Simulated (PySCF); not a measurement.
Gas-phase reaction: 3 Ga(CH3)2NH2 + 3 CH4 ⇌ 3 GaH3 + 2 C3H6 (propylene) + 3 CH3NH2

Computed with PySCF and rigid-rotor harmonic-oscillator thermochemistry at 1 bar. † marks an energy on the PBE0/def2-TZVP geometry and frequencies; other levels use their own. MP2 freezes the core. 6-31G* has spherical d functions here. All species are closed-shell singlets. B3LYP is the form with VWN-RPA correlation. Ga: all electrons, no relativistic terms. Methyl groups turn as free rotors in Ga(CH3)2NH2. Ga(CH3)2NH2, GaH3: computed as isolated molecules; such fragments, hydroxides, amides, oligomers or adducts are transient or little studied in the gas. MP2 isn't extrapolated to the basis-set limit; its ΔH°(298 K) is 781.3 kJ in def2-SVP and 861.2 kJ in def2-TZVPP. The harmonic model lacks anharmonicity and excited electronic states, which grow with temperature; levels with a mode under 35 cm⁻¹ are left out. Internal rotation in C3H6 (propylene), CH3NH2 is treated as a harmonic vibration of one conformer, which makes the entropy rough.

```tsv
level	ΔE electronic, kJ	ΔH°(298 K), kJ	ΔS°(298 K), J/K	ΔG°(1600 K), kJ
B3LYP/6-31G*	756	704	271	294
HF/def2-TZVP†	697	651	279	231
MP2/def2-SVP†	827	781	279	362
PBE/def2-SVP	777	730	274	317
PBE/def2-TZVP†	803	758	279	338
PBE0/def2-QZVP†	816	770	279	351
PBE0/def2-SVP†	791	746	279	326
ωB97M-V/def2-TZVP†	815	769	279	349
```
ΔH° is lowest at HF/def2-TZVP† and highest at MP2/def2-SVP†. No reference value is set beside these.
